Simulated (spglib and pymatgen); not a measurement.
**ZrCu2Te3 in C2/m**

Space group C2/m (No. 12); a = 20.518 Å, b = 4.090 Å, c = 7.359 Å, α = γ = 90.00°, β = 99.06°

```
atom  site  symmetry       x       y       z
----  ----  --------  ------  ------  ------
Zr      4i         m  0.1465  0.0000  0.0519
Cu      4i         m  0.0494  0.5000  0.1489
Cu      4i         m  0.2140  0.0000  0.4237
Te      4i         m  0.4209  0.0000  0.1784
Te      4i         m  0.2500  0.5000  0.2216
Te      4i         m  0.0852  0.0000  0.3603
```

Problem. Generate every atomic position in the conventional cell.

Solution. 24 atoms, in fractional coordinates:

| atom | x | y | z |
|---|---|---|---|
| Zr | 0.1465 | 0.0000 | 0.0519 |
| Zr | 0.3535 | 0.5000 | 0.9481 |
| Zr | 0.6465 | 0.5000 | 0.0519 |
| Zr | 0.8535 | 0.0000 | 0.9481 |
| Cu | 0.0494 | 0.5000 | 0.1489 |
| Cu | 0.4506 | 0.0000 | 0.8511 |
| Cu | 0.5494 | 0.0000 | 0.1489 |
| Cu | 0.9506 | 0.5000 | 0.8511 |
| Cu | 0.2140 | 0.0000 | 0.4237 |
| Cu | 0.2860 | 0.5000 | 0.5763 |
| Cu | 0.7140 | 0.5000 | 0.4237 |
| Cu | 0.7860 | 0.0000 | 0.5763 |
| Te | 0.0791 | 0.5000 | 0.8216 |
| Te | 0.4209 | 0.0000 | 0.1784 |
| Te | 0.5791 | 0.0000 | 0.8216 |
| Te | 0.9209 | 0.5000 | 0.1784 |
| Te | 0.2500 | 0.0000 | 0.7784 |
| Te | 0.2500 | 0.5000 | 0.2216 |
| Te | 0.7500 | 0.0000 | 0.2216 |
| Te | 0.7500 | 0.5000 | 0.7784 |
| Te | 0.0852 | 0.0000 | 0.3603 |
| Te | 0.4148 | 0.5000 | 0.6397 |
| Te | 0.5852 | 0.5000 | 0.3603 |
| Te | 0.9148 | 0.0000 | 0.6397 |

Coordinates from mp-30019 of the Materials Project (computed, not measured). By spglib and pymatgen, symprec 0.01 Å.
